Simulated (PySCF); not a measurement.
Gas-phase reaction: SnF3 + CF2 ⇌ SnF2 + CF3

Method: PySCF energies plus ideal-gas RRHO corrections (1 bar). † marks an energy on the PBE0/def2-TZVP geometry and frequencies. Open shells (unrestricted): SnF3 (multiplicity 2), CF3 (multiplicity 2); the rest are closed-shell singlets. B3LYP is the form with VWN-RPA correlation. Sn: scalar-relativistic def2 core potential, no spin-orbit coupling. SnF3: computed as isolated molecules; such fragments, hydroxides, amides, oligomers or adducts are transient or little studied in the gas.

M06-2X/def2-TZVP† gives ΔH°(298 K) = -88 kJ.

What do B3LYP/def2-TZVP†, ωB97X-V/def2-TZVP†, BLYP/def2-TZVP† give?

B3LYP/def2-TZVP†: -120 kJ; ωB97X-V/def2-TZVP†: -106 kJ; BLYP/def2-TZVP†: -108 kJ. For scale, ΔH°(298 K) is -88 kJ at this level, -95 kJ at ωB97M-V/def2-TZVP†, and runs from -164 to -88 kJ over the 17 levels computed.
